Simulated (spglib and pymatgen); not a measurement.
# KSrPO$_{4}$ structure problem

Space group Pnma (No. 62); a = 7.3423 Å, b = 5.5456 Å, c = 9.6266 Å, α = 90.00°, β = 90.00°, γ = 90.00°

```tsv
atom	site	symmetry	x	y	z
K	4c	.m.	0.1564	0.2500	0.5844
Sr	4c	.m.	0.4965	0.2500	0.3037
P	4c	.m.	0.2280	0.2500	0.9168
O	4c	.m.	0.0188	0.2500	0.9231
O	8d	1	0.2071	0.5219	0.3397
O	4c	.m.	0.3063	0.2500	0.0662
```

Q: Which lines does a powder of this crystal give with neutron radiation (λ = 1.5401 Å)?

A: Simulated powder pattern, neutron, λ = 1.5401 Å (kinematic, ideal powder, no thermal factors, coherent scattering alone; the 30 strongest lines at most, above 1 %, up to 2θ = 90°):

```csv
2θ (°),d (Å),I/Imax (%),hkl
22.06,4.025,54,(102)
22.08,4.021,100,(111)
30.61,2.917,35,(211)
32.19,2.777,62,(013)
32.25,2.773,49,(020)
37.39,2.403,33,(022)
37.89,2.372,85,(301)
39.35,2.287,36,(104)
39.42,2.283,66,(122)
40.73,2.213,32,(220)
41.84,2.156,43,(221)
42.72,2.114,80,(114)
44.88,2.017,31,(123)
45.04,2.010,63,(222)
46.62,1.946,28,(303)
49.61,1.836,35,(400)
50.02,1.822,35,(223)
50.58,1.802,25,(321)
61.25,1.512,32,(421)
64.78,1.438,33,(134)
67.35,1.389,77,(026)
67.48,1.386,74,(040)
72.72,1.299,54,(226)
78.07,1.223,74,(514)
79.60,1.203,56,(523)
80.08,1.197,49,(341)
87.65,1.112,39,(621)+(145)
88.22,1.106,30,(440)
88.47,1.104,26,(028)
88.82,1.100,77,(327)
```

Coordinates from mp-17975 of the Materials Project (computed, not measured). Worked out with spglib and pymatgen to 0.01 Å.
